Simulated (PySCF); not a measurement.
Gas-phase reaction: SiH2Cl + SiHCl3 → SiH2Cl2 + SiHCl2

Computed with PySCF and rigid-rotor harmonic-oscillator thermochemistry at 1 bar. † marks an energy on the PBE0/def2-TZVP geometry and frequencies; other levels use their own. CCSD(T) freezes the core. 6-31G* has spherical d functions here. Open shells (unrestricted): SiH2Cl (multiplicity 2), SiHCl2 (multiplicity 2); the rest are closed-shell singlets. B3LYP is the form with VWN-RPA correlation. SiH2Cl, SiHCl2: computed as isolated molecules; such fragments, hydroxides, amides, oligomers or adducts are transient or little studied in the gas. CCSD(T) isn't extrapolated to the basis-set limit; its ΔH°(298 K) is 4.7 kJ in def2-SVP and 1.3 kJ in def2-TZVPP. The harmonic model lacks anharmonicity and excited electronic states, which grow with temperature; levels with a mode under 35 cm⁻¹ are left out.

ΔH° and ΔS° at 298 K: B3LYP/6-31G* -5 kJ, 7 J/K; B3LYP/def2-TZVP† -5 kJ, 7 J/K; CCSD(T)/def2-SVP† 5 kJ, 7 J/K; CCSD(T)/def2-TZVPP† 1 kJ, 7 J/K.

Q: With the heat capacities included, give log10 K (1 bar) at 600, 1000, 1600, 1800, 2500 K from B3LYP/6-31G*, B3LYP/def2-TZVP†, CCSD(T)/def2-SVP†, CCSD(T)/def2-TZVPP†.

A: 
| T (K) | B3LYP/6-31G* | B3LYP/def2-TZVP† | CCSD(T)/def2-SVP† | CCSD(T)/def2-TZVPP† |
|---|---|---|---|---|
| 600 | 0.8 | 0.8 | -0.1 | 0.2 |
| 1000 | 0.6 | 0.6 | 0.1 | 0.2 |
| 1600 | 0.5 | 0.5 | 0.1 | 0.3 |
| 1800 | 0.5 | 0.4 | 0.2 | 0.3 |
| 2500 | 0.4 | 0.4 | 0.2 | 0.3 |
